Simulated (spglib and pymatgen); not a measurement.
## Hf2Ni in I4/mcm

Space group I4/mcm (No. 140); a = 6.356 Å, b = 6.356 Å, c = 5.236 Å, α = 90.00°, β = 90.00°, γ = 90.00°

```
atom  site  symmetry       x       y       z
----  ----  --------  ------  ------  ------
Hf      8h      m.2m  0.3344  0.1656  0.0000
Ni      4a       422  0.0000  0.0000  0.2500
```

In the conventional cell, repeated periodically, the Hf atom at (0.3344, 0.1656, 0.0000) of the first cell is removed; no atom relaxes.

Task: Give the symmetry of the changed crystal and its independent sites.

Result: Orthorhombic, point group mm2 (order 4, from 16), Pearson symbol oS22. Sites in one of the equivalent settings:

Space group Amm2 (No. 38); a = 5.236 Å, b = c = 8.988 Å, α = β = γ = 90.00°

| atom | site | symmetry | x | y | z |
|---|---|---|---|---|---|
| Hf | 2b | mm2 | 0.5000 | 0.5000 | 0.1656 |
| Hf | 4d | m.. | 0.0000 | 0.3344 | 0.0000 |
| Hf | 4e | m.. | 0.5000 | 0.3344 | 0.5000 |
| Ni | 8f | 1 | 0.2500 | 0.2500 | 0.2500 |
| Hf | 2a | mm2 | 0.0000 | 0.0000 | 0.1656 |
| Hf | 2b | mm2 | 0.5000 | 0.5000 | 0.8344 |

The structure is the DFT-relaxed one (GGA, GGA+U or r2SCAN) of Materials Project entry mp-861. (spglib and pymatgen; tolerance 0.01 Å.)
